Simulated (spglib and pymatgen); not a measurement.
An unreduced description of a crystal follows.

```cif
data_Cd3Nd3Pd3
_chemical_formula_sum 'Cd3 Nd3 Pd3'
_space_group_name_H-M_alt 'P 1'
_space_group_IT_number 1
_cell_length_a 8.68841
_cell_length_b 4.03005
_cell_length_c 13.33197
_cell_angle_alpha 90.000
_cell_angle_beta 140.106
_cell_angle_gamma 62.365
loop_
_space_group_symop_operation_xyz
  'x, y, z'
loop_
_atom_site_label
_atom_site_type_symbol
_atom_site_fract_x
_atom_site_fract_y
_atom_site_fract_z
_atom_site_occupancy
Cd1 Cd 0.16646 0.37588 0.70806 1
Cd2 Cd 0.16646 0.37588 0.95972 1
Cd3 Cd 0.41148 0.13086 0.45640 1
Nd1 Nd 0.50807 0.53427 0.70806 1
Nd2 Nd 0.50807 0.53427 0.30133 1
Nd3 Nd 0.72826 0.31408 0.11479 1
Pd1 Pd 0.91480 0.62754 0.04139 1
Pd2 Pd 0.91480 0.62754 0.37473 1
Pd3 Pd 0.91480 0.12754 0.70806 1
```

Task: Determine the space group and list the independent atoms.

Result: Hexagonal, point group -6m2, Pearson symbol hP9; the primitive cell holds 9 atoms. Sites, in one of the equivalent choices of origin:

Space group P-62m (No. 189); a = 7.697 Å, b = 7.697 Å, c = 4.030 Å, α = 90.00°, β = 90.00°, γ = 120.00°

| atom | site | symmetry | x | y | z |
|---|---|---|---|---|---|
| Nd | 3f | m2m | 0.0000 | 0.5933 | 0.0000 |
| Cd | 3g | m2m | 0.7483 | 0.7483 | 0.5000 |
| Pd | 2d | -6.. | 0.3333 | 0.6667 | 0.5000 |
| Pd | 1a | -62m | 0.0000 | 0.0000 | 0.0000 |

Coordinates from mp-1206604 of the Materials Project (computed, not measured). Worked out with spglib and pymatgen to 0.01 Å.
